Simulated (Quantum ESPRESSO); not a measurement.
# Electric field gradients in LuIO (changed cell)

```xyz
6
Lattice="3.8767 0.0000 0.0000 0.0000 3.8767 0.0000 0.0000 0.0000 9.1586" Properties=species:S:1:pos:R:3 pbc="T T T"
Lu     0.0000     1.9383     3.4649
Lu     1.9383     0.0000     5.6937
I      1.9383     0.0000     1.5934
I      0.0000     1.9383     7.5652
O      0.0000     0.0000     4.5793
O      1.9383     1.9383     4.5793
```
The cell was made here from a computed Materials Project entry: strained by -2 % along the unique axis and by +1 % across it, atoms relaxed (PBE without dispersion, pw.x of a modified build of Quantum ESPRESSO, symmetry kept). The parent is LuIO in P4/nmm; whether this form has been observed was not checked. Stability against distortions was not tested. The layers lie 3.2 Å apart; this gap hangs on dispersion, and neither it nor the stacking was checked against the measured crystal. The run has no spin polarisation.

Principal values are ordered |Vxx| ≤ |Vyy| ≤ |Vzz|, η = (Vxx − Vyy)/Vzz, and C_Q = eQVzz/h is given by its size. Cores are frozen. Against all-electron runs on small test molecules, this scheme's |Vzz| missed by −2 to +6 % on O. Lu, I had no test against all-electron runs. Spin–orbit coupling is left out, a limit on Lu, I.

Quadrupole moments taken as inputs (sizes, barn, from the tables of PySCF and pymatgen): ¹⁷⁵Lu 3.49, ¹²⁷I 0.696, ¹⁷O 0.0256.

What do the calculations give at each independent site (field gradients by a PBE PAW density (pw.x of Quantum ESPRESSO, JTH datasets) with the all-electron reconstruction of Petrilli and co-workers, 22.5 Ha, k-mesh 6×6×3 through Γ)?


```csv
site,site symmetry,Vzz (10²¹ V/m²),η_Q,∣C_Q∣ (MHz)
"Lu (atoms 1, 2)",4mm,18.08,0.00,1530 (¹⁷⁵Lu)
"I (atoms 3, 4)",4mm,-7.17,0.00,121 (¹²⁷I)
"O (atoms 5, 6)",-4m2,1.01,0.00,0.63 (¹⁷O)
```
